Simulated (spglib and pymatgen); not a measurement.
Simulated powder pattern, Cu Kα, λ = 1.54184 Å (kinematic, ideal powder, no thermal factors, no anomalous dispersion; the 14 strongest lines at most, above 1 %, up to 2θ = 90°):

```csv
2θ (°),I/Imax (%)
30.59,100
31.19,92
31.53,39
31.58,39
43.26,14
45.23,40
53.75,11
54.54,20
55.19,19
55.26,8.9
55.63,18
56.00,17
56.30,16
63.69,9.7
```

**Question.** Which structure gives this pattern?
(A) Ce2SbO2, C2/m (No. 12), a = 5.6771 Å, b = 5.6654 Å, c = 6.8191 Å, α = γ = 90.00°, β = 113.06°
(B) CeBrO, R-3m, hexagonal axes (No. 166), a = b = 3.9955 Å, c = 30.3699 Å, α = β = 90.00°, γ = 120.00°
(C) SbO2F, C2/c (No. 15), a = 9.0928 Å, b = 4.8969 Å, c = 5.2565 Å, α = γ = 90.00°, β = 120.97°
(D) Ce2Sb4Rh3, Pnma (No. 62), a = 16.2528 Å, b = 4.5785 Å, c = 10.9367 Å, α = β = γ = 90.00°

**Answer.** A, Ce2SbO2, C2/m (No. 12), a = 5.6771 Å, b = 5.6654 Å, c = 6.8191 Å, α = γ = 90.00°, β = 113.06°

Other candidates: CeBrO, DFT-relaxed, Materials Project mp-755464; SbO2F, DFT-relaxed, Materials Project mp-752753; Ce2Sb4Rh3, DFT-relaxed, Materials Project mp-1200949.

Structure: Materials Project mp-685137, relaxed with DFT. Worked out with spglib and pymatgen to 0.01 Å.
